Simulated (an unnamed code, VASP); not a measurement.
# Cross-check of GeH2 between VASP and the unnamed code, part 2 of 2

One calculation is typed for both programs; each brings its own data sets. How far apart do they land? The cell is generated by rule, not measured, and may not be a known phase. The cell is taken from a series of runs on this material, whose earlier steps may have relaxed, scaled, displaced or heated it; both programs get it as it stands.

VASP 6.6.1 and the unnamed code.

So far. Step 2 (VASP: single point, PBEsol, pair 1): The run ends at a pressure of 11.19 GPa, with forces up to 1.9 eV/Å. Step 3 (unnamed code: single point, PBEsol, pair 1): The run ends at a pressure of 11.46 GPa, with forces up to 1.9 eV/Å.

## 5. VASP: single point, PBEsol, pair 2

Level of this step: PBEsol; plane waves and PAW (Ge_d, H); invented cell (VASP).

With cell and atoms fixed, the geometry can't cause a difference; cores, projectors, grids and the points listed under the comparison can.

INCAR

```
SYSTEM = GeH2
PREC = Accurate
ENCUT = 500
EDIFF = 1E-06
NELM = 120
ISMEAR = 1
SIGMA = 0.15
LREAL = .FALSE.
ALGO = Normal
GGA = PS
NBANDS = 44
LORBIT = 11
LWAVE = .FALSE.
LCHARG = .FALSE.
ISIF = 2
LASPH = .TRUE.
GGA_COMPAT = .FALSE.
KPAR = 2
```

POSCAR

```
GeH2
1.0
    4.3161536403      0.0000000000      0.0000000000
    0.0000000000      4.3161536403      0.0000000000
    0.0000000000      0.0000000000      6.5002619433
Ge H
4 8
Direct
    0.0000238318      0.9999761682      0.0000000000
    0.9999761682      0.0000238318      0.5000000000
    0.4999761682      0.4999761682      0.2500000000
    0.5000238318      0.5000238318      0.7500000000
    0.3099418767      0.3093121637      0.0061464913
    0.3093121637      0.3099418767      0.4938535087
    0.6906878363      0.6900581233      0.9938535087
    0.6900581233      0.6906878363      0.5061464913
    0.8093121637      0.1900581233      0.2561464913
    0.8099418767      0.1906878363      0.7438535087
    0.1900581233      0.8093121637      0.2438535087
    0.1906878363      0.8099418767      0.7561464913
```

KPOINTS

```
Automatic mesh
0
Gamma
8 8 6
0 0 0
```

Potentials, in the order of the species: Ge_d and H (PBE family, release 64).

Launch:

```bash
mpirun -np 2 vasp_std
```

Numbers of over 12 decimals in the logs are rounded to 6 here.

Log:

```text
[banner, memory and clock lines left out]
running    2 mpi-ranks, on    1 nodes
[...]
[... a notice as in an earlier step ...]

 LDA part: xc-table for (Slater+PW92), standard interpolation
 POSCAR, INCAR and KPOINTS ok, starting setup
[...]
entering main loop
       N       E                     dE             d eps       ncg     rms          rms(c)
DAV:   1     0.599930659894E+03    0.59993E+03   -0.28960E+04  6500   0.349E+03
DAV:   2     0.720871586090E+02   -0.52784E+03   -0.49840E+03  5280   0.834E+02
DAV:   3    -0.343286687293E+02   -0.10642E+03   -0.10280E+03  5976   0.200E+02
DAV:   4    -0.411644052238E+02   -0.68357E+01   -0.67619E+01  6256   0.563E+01
[...]
DAV:  11    -0.404432338134E+02   -0.41303E-05   -0.14646E-04  6848   0.107E-01    0.210E-02
DAV:  12    -0.404432263176E+02    0.74958E-05   -0.18718E-05  6176   0.345E-02    0.638E-03
DAV:  13    -0.404432257333E+02    0.58434E-06   -0.24021E-06  4064   0.874E-03
   1 F= -.40443226E+02 E0= -.40442486E+02  d E =-.221930E-02
```

From OUTCAR (step 5):

```text
  Total        0.0134814      0.0134814     -0.5542226      0.0000000      0.0000000      0.0000000
  in kB        0.1783691      0.1783691     -7.3328050      0.0000000      0.0000000      0.0000000
  external PRESSURE =      -2.3253556 kB  Pullay stress =       0.0000000 kB

 POSITION                                       TOTAL-FORCE (eV/Angst)
 -----------------------------------------------------------------------------------
      0.00010      4.31605      0.00000         0.018359     -0.018359      0.000000
      4.31605      0.00010      3.25013        -0.018359      0.018359      0.000000
      2.15797      2.15797      1.62507        -0.018359     -0.018359      0.000000
      2.15818      2.15818      4.87520         0.018359      0.018359      0.000000
      1.33776      1.33504      0.03995        -0.008517     -0.012647      0.106584
      1.33504      1.33776      3.21018        -0.012647     -0.008517     -0.106584
      2.98111      2.97840      6.46031         0.012647      0.008517     -0.106584
      2.97840      2.98111      3.29008         0.008517      0.012647      0.106584
      3.49312      0.82032      1.66502        -0.012647      0.008517      0.106584
      3.49583      0.82304      4.83524        -0.008517      0.012647     -0.106584
      0.82032      3.49312      1.58511         0.008517     -0.012647     -0.106584
      0.82304      3.49583      4.91515         0.012647     -0.008517      0.106584
 -----------------------------------------------------------------------------------
    total drift:                                0.000000     -0.000000     -0.000000

  FREE ENERGIE OF THE ION-ELECTRON SYSTEM (eV)
  ---------------------------------------------------
  free  energy   TOTEN  =       -40.4432257333 eV

  energy  without entropy=      -40.4410064306  energy(sigma->0) =      -40.44248597

[... 2 parts as in an earlier step ...]

[... 1 further part left out ...]
[key lines of the parts left out:]
E-fermi :   4.3289
```

The run ends at a pressure of -0.23 GPa, with forces up to 0.11 eV/Å.

## 6. The unnamed code: single point, PBEsol, pair 2

The same cell, functional, mesh and smearing now go to the unnamed code, which takes its cutoff from its data sets.

The cell is taken from a series of runs on this material, whose earlier steps may have relaxed, scaled, displaced or heated it; both programs get it as it stands.

input.yaml

```yaml
crystal:
  lattice:
    - [4.3161536403, 0.0, 0.0]
    - [0.0, 4.3161536403, 0.0]
    - [0.0, 0.0, 6.5002619433]
  atoms:
    - { symbol: Ge, position: [2.38318e-05, -2.38318e-05, 0.0] }
    - { symbol: Ge, position: [-2.38318e-05, 2.38318e-05, 0.5] }
    - { symbol: Ge, position: [0.4999761682, 0.4999761682, 0.25] }
    - { symbol: Ge, position: [0.5000238318, 0.5000238318, 0.75] }
    - { symbol: H, position: [0.3099418767, 0.3093121637, 0.0061464913] }
    - { symbol: H, position: [0.3093121637, 0.3099418767, 0.4938535087] }
    - { symbol: H, position: [0.6906878363, 0.6900581233, -0.0061464913] }
    - { symbol: H, position: [0.6900581233, 0.6906878363, 0.5061464913] }
    - { symbol: H, position: [0.8093121637, 0.1900581233, 0.2561464913] }
    - { symbol: H, position: [0.8099418767, 0.1906878363, 0.7438535087] }
    - { symbol: H, position: [0.1900581233, 0.8093121637, 0.2438535087] }
    - { symbol: H, position: [0.1906878363, 0.8099418767, 0.7561464913] }
kpoints:
  mp_grid: { grid: [8, 8, 6] }
hamiltonian:
  xc: pbesol
scf:
  occupations: { method: methfessel_paxton, width: 0.15 }
output:
  forces: true
  stress: true
  eigenvalues: true
```

Launch:

```bash
dft run input.yaml --threads 8 --pin off --max-ram 14336MiB --backend cpu --events-out ev --progress --plain --runs-dir out
```

Log:

```text
[...]
Crystal: 12 atoms, lattice volume = 121.095 Å³
Basis set: ecut = 420 eV, 2333 PW (Γ), exchange–correlation on 60×60×90 points (8 copies of the dense FFT grid, shifted against one another)
Bands: 44, of which v1, the nominal top of the filled ones, is band 32 counted from 1 (31 counted from 0)
Symmetry: 8 space group operations
[...]
k-points: 60 of 384 (time reversal used)
[...]
k-point 0: bands = [... 28 lower, 3.0844, 3.0844, 5.4108, 7.5101, 7.5364, 8.5791, 9.0335, 9.8879, ... 8 higher]
  k-point 1: bands = [... 28 lower, 2.6761, 4.3251, 4.6720, 7.8403, 7.8563, 9.0633, 9.1295, 9.9227, ... 8 higher]
  k-point 2: bands = [... 28 lower, 2.2488, 3.2358, 5.7617, 8.6378, 8.6637, 9.1666, 9.4176, 9.8312, ... 8 higher]
  k-point 59: bands = [... 28 lower, 4.5151, 4.5151, 4.5151, 4.5151, 8.2936, 8.2936, 8.2936, 8.2936, ... 8 higher]
[key lines of the parts left out:]
SCF converged after 8 iterations
Free energy (F): -17133.511900 eV
Fermi energy:    7.180231 eV
P = ⅓ Tr σ = 0.0091 GPa (0.091 kbar)
```

The job ended after 3.4 s (8 threads of Arm Neoverse V2, shared host).

The run ends at a pressure of 0.01 GPa, with forces up to 0.11 eV/Å.

## 7. Comparison

Both answers:

| quantity | unnamed code | VASP | difference |
| --- | --- | --- | --- |
| pressure (GPa) | 0.01 | -0.23 | +0.24 |

Forces on 7 of the 12 atoms, those with the largest forces and the largest differences (eV/Å; atoms numbered as in POSCAR):

| atom | unnamed code x, y, z | VASP x, y, z |
| --- | --- | --- |
| H5 | -0.007, -0.012, 0.107 | -0.009, -0.013, 0.107 |
| H6 | -0.012, -0.007, -0.107 | -0.013, -0.009, -0.107 |
| H7 | 0.012, 0.007, -0.107 | 0.013, 0.009, -0.107 |
| H8 | 0.007, 0.012, 0.107 | 0.009, 0.013, 0.107 |
| H9 | -0.012, 0.007, 0.107 | -0.013, 0.009, 0.107 |
| H11 | 0.007, -0.012, -0.107 | 0.009, -0.013, -0.107 |
| H12 | 0.012, -0.007, 0.107 | 0.013, -0.009, 0.107 |

The forces differ by 0.7 meV/Å r.m.s., which is 1.4 % of the r.m.s. force of 0.051 eV/Å (both taken over all components).

## 8. The unnamed code: single point, PBEsol, pair 3

With cell and atoms fixed, the geometry can't cause a difference; cores, projectors, grids and the points listed under the comparison can.

The cell is taken from a series of runs on this material, whose earlier steps may have relaxed, scaled, displaced or heated it; both programs get it as it stands.

input.yaml

```yaml
crystal:
  lattice:
    - [4.3161536403, 0.0, 0.0]
    - [0.0, 4.3161536403, 0.0]
    - [0.0, 0.0, 6.5002619433]
  atoms:
    - { symbol: Ge, position: [4.76636e-05, -4.76636e-05, 0.0] }
    - { symbol: Ge, position: [-4.76636e-05, 4.76636e-05, 0.5] }
    - { symbol: Ge, position: [0.4999523364, 0.4999523364, 0.25] }
    - { symbol: Ge, position: [0.5000476636, 0.5000476636, 0.75] }
    - { symbol: H, position: [0.3102567332, 0.3089973071, 0.0122929826] }
    - { symbol: H, position: [0.3089973071, 0.3102567332, 0.4877070174] }
    - { symbol: H, position: [0.6910026929, 0.6897432668, -0.0122929826] }
    - { symbol: H, position: [0.6897432668, 0.6910026929, 0.5122929826] }
    - { symbol: H, position: [0.8089973071, 0.1897432668, 0.2622929826] }
    - { symbol: H, position: [0.8102567332, 0.1910026929, 0.7377070174] }
    - { symbol: H, position: [0.1897432668, 0.8089973071, 0.2377070174] }
    - { symbol: H, position: [0.1910026929, 0.8102567332, 0.7622929826] }
kpoints:
  mp_grid: { grid: [8, 8, 6] }
hamiltonian:
  xc: pbesol
scf:
  occupations: { method: methfessel_paxton, width: 0.15 }
output:
  forces: true
  stress: true
  eigenvalues: true
```

Log:

```text
[...]
Crystal: 12 atoms, lattice volume = 121.095 Å³
Basis set: ecut = 420 eV, 2333 PW (Γ), exchange–correlation on 60×60×90 points (8 copies of the dense FFT grid, shifted against one another)
Bands: 44, of which v1, the nominal top of the filled ones, is band 32 counted from 1 (31 counted from 0)
Symmetry: 8 space group operations
[...]
k-points: 60 of 384 (time reversal used)
[...]
k-point 0: bands = [... 28 lower, 3.0881, 3.0881, 5.3875, 7.4780, 7.5823, 8.5743, 9.0332, 9.8832, ... 8 higher]
  k-point 1: bands = [... 28 lower, 2.6806, 4.3251, 4.6692, 7.8053, 7.8685, 9.0737, 9.1293, 9.9154, ... 8 higher]
  k-point 2: bands = [... 28 lower, 2.2517, 3.2562, 5.7571, 8.5587, 8.6497, 9.2126, 9.4186, 9.8547, ... 8 higher]
  k-point 59: bands = [... 28 lower, 4.5066, 4.5066, 4.5066, 4.5066, 8.3070, 8.3070, 8.3070, 8.3070, ... 8 higher]
[key lines of the parts left out:]
SCF converged after 8 iterations
Free energy (F): -17133.562920 eV
Fermi energy:    7.219522 eV
P = ⅓ Tr σ = 0.0977 GPa (0.977 kbar)
```

The job ended after 3.4 s (8 threads of Arm Neoverse V2, shared host).

The run ends at a pressure of 0.10 GPa, with forces up to 0.21 eV/Å.

## 9. VASP: single point, PBEsol, pair 3

The same cell, functional, mesh and smearing now go to VASP, with its own data sets.

INCAR is that of step 5.

POSCAR

```
GeH2
1.0
    4.3161536403      0.0000000000      0.0000000000
    0.0000000000      4.3161536403      0.0000000000
    0.0000000000      0.0000000000      6.5002619433
Ge H
4 8
Direct
    0.0000476636      0.9999523364      0.0000000000
    0.9999523364      0.0000476636      0.5000000000
    0.4999523364      0.4999523364      0.2500000000
    0.5000476636      0.5000476636      0.7500000000
    0.3102567332      0.3089973071      0.0122929826
    0.3089973071      0.3102567332      0.4877070174
    0.6910026929      0.6897432668      0.9877070174
    0.6897432668      0.6910026929      0.5122929826
    0.8089973071      0.1897432668      0.2622929826
    0.8102567332      0.1910026929      0.7377070174
    0.1897432668      0.8089973071      0.2377070174
    0.1910026929      0.8102567332      0.7622929826
```

KPOINTS is that of step 5.

Launch:

```bash
mpirun -np 2 vasp_std
```

Log:

```text
[... set-up lines as in an earlier step ...]
 entering main loop
       N       E                     dE             d eps       ncg     rms          rms(c)
DAV:   1     0.599205916736E+03    0.59921E+03   -0.28958E+04  6492   0.349E+03
DAV:   2     0.718000759171E+02   -0.52741E+03   -0.49793E+03  5280   0.834E+02
DAV:   3    -0.342982568745E+02   -0.10610E+03   -0.10252E+03  5924   0.200E+02
DAV:   4    -0.412154171703E+02   -0.69172E+01   -0.68208E+01  6268   0.564E+01
[...]
DAV:  11    -0.404940028085E+02   -0.49698E-05   -0.15154E-04  6852   0.108E-01    0.216E-02
DAV:  12    -0.404939948533E+02    0.79552E-05   -0.19615E-05  6164   0.351E-02    0.646E-03
DAV:  13    -0.404939942527E+02    0.60062E-06   -0.26321E-06  4132   0.903E-03
   1 F= -.40493994E+02 E0= -.40493798E+02  d E =-.589475E-03
```

Parts of OUTCAR (step 9):

```text
  Total        0.0762236      0.0762236     -0.4744121      0.0000000      0.0000000      0.0000000
  in kB        1.0084987      1.0084987     -6.2768487      0.0000000      0.0000000      0.0000000
  external PRESSURE =      -1.4199504 kB  Pullay stress =       0.0000000 kB

 POSITION                                       TOTAL-FORCE (eV/Angst)
 -----------------------------------------------------------------------------------
      0.00021      4.31595      0.00000         0.034358     -0.034358     -0.000000
      4.31595      0.00021      3.25013        -0.034358      0.034358     -0.000000
      2.15787      2.15787      1.62507        -0.034358     -0.034358     -0.000000
      2.15828      2.15828      4.87520         0.034358      0.034358     -0.000000
      1.33912      1.33368      0.07991        -0.009272     -0.018133      0.206799
      1.33368      1.33912      3.17022        -0.018133     -0.009272     -0.206799
      2.98247      2.97704      6.42035         0.018133      0.009272     -0.206799
      2.97704      2.98247      3.33004         0.009272      0.018133      0.206799
      3.49176      0.81896      1.70497        -0.018133      0.009272      0.206799
      3.49719      0.82440      4.79529        -0.009272      0.018133     -0.206799
      0.81896      3.49176      1.54516         0.009272     -0.018133     -0.206799
      0.82440      3.49719      4.95510         0.018133     -0.009272      0.206799
 -----------------------------------------------------------------------------------
    total drift:                                0.000000     -0.000000      0.000000

  FREE ENERGIE OF THE ION-ELECTRON SYSTEM (eV)
  ---------------------------------------------------
  free  energy   TOTEN  =       -40.4939942527 eV

  energy  without entropy=      -40.4934047781  energy(sigma->0) =      -40.49379776

[... 2 parts as in an earlier step ...]

[... 1 further part left out ...]
[key lines of the parts left out:]
E-fermi :   4.3681
```

The run ends at a pressure of -0.14 GPa, with forces up to 0.21 eV/Å.

## 10. Comparison

Both answers:

| quantity | unnamed code | VASP | difference |
| --- | --- | --- | --- |
| pressure (GPa) | 0.10 | -0.14 | +0.24 |

Forces on 7 of the 12 atoms, those with the largest forces and the largest differences (eV/Å; atoms numbered as in POSCAR):

| atom | unnamed code x, y, z | VASP x, y, z |
| --- | --- | --- |
| H5 | -0.008, -0.017, 0.208 | -0.009, -0.018, 0.207 |
| H6 | -0.017, -0.008, -0.208 | -0.018, -0.009, -0.207 |
| H8 | 0.008, 0.017, 0.208 | 0.009, 0.018, 0.207 |
| H9 | -0.017, 0.008, 0.208 | -0.018, 0.009, 0.207 |
| H10 | -0.008, 0.017, -0.208 | -0.009, 0.018, -0.207 |
| H11 | 0.008, -0.017, -0.208 | 0.009, -0.018, -0.207 |
| H12 | 0.017, -0.008, 0.208 | 0.018, -0.009, 0.207 |

The forces differ by 0.8 meV/Å r.m.s., which is 0.8 % of the r.m.s. force of 0.099 eV/Å (both taken over all components).

## 11. What came out

| Property | Result |
| --- | --- |
| r.m.s. force difference (single point, PBEsol, pair 1) | 1.3 % of the r.m.s. force |
| r.m.s. force difference (single point, PBEsol, pair 2) | 0.73 meV/Å |
| r.m.s. force difference (single point, PBEsol, pair 3) | 0.75 meV/Å |

What this shows: The r.m.s. force difference is 1.3 % of the r.m.s. force (single point, PBEsol, pair 1), within the 3 % picked in this series as the mark of a large difference. 5 further pairs of this series are not shown here. Such differences can come from data sets, numerical settings and the points named under the comparisons, not from the functional's error against experiment.

[Lines on the potential files, build, host, timing and source positions are cut from VASP's logs without a mark.]

[Logs are printed without paths, hosts, clocks, repeated set-up lines and the standing remarks that a program may print on its own settings, such as how far it seeks lower states.]

[Hosts, paths, dates, database ids (printed as entryN), source tags and the programs' standing remarks are cut or masked in the printed files.]

[VASP runs that did not converge can be left out without a line of their own.]
